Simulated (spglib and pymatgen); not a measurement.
Space group Cmc2₁ (No. 36); a = 3.1634 Å, b = 11.1970 Å, c = 4.9944 Å, α = β = γ = 90.00°

```tsv
atom	site	symmetry	x	y	z
Mo	4a	m..	0.0000	0.0935	0.4991
P	4a	m..	0.0000	0.4309	0.3802
P	4a	m..	0.0000	0.7003	0.1957
```

Question: List all atoms of the conventional cell.

Answer: 12 atoms, in fractional coordinates:

| atom | x | y | z |
|---|---|---|---|
| Mo | 0.0000 | 0.0935 | 0.4991 |
| Mo | 0.0000 | 0.9065 | 0.9991 |
| Mo | 0.5000 | 0.4065 | 0.9991 |
| Mo | 0.5000 | 0.5935 | 0.4991 |
| P | 0.0000 | 0.4309 | 0.3802 |
| P | 0.0000 | 0.5691 | 0.8802 |
| P | 0.5000 | 0.0691 | 0.8802 |
| P | 0.5000 | 0.9309 | 0.3802 |
| P | 0.0000 | 0.2997 | 0.6957 |
| P | 0.0000 | 0.7003 | 0.1957 |
| P | 0.5000 | 0.2003 | 0.1957 |
| P | 0.5000 | 0.7997 | 0.6957 |

The structure is the DFT-relaxed one (GGA, GGA+U or r2SCAN) of Materials Project entry mp-1887. By spglib and pymatgen, symprec 0.01 Å.
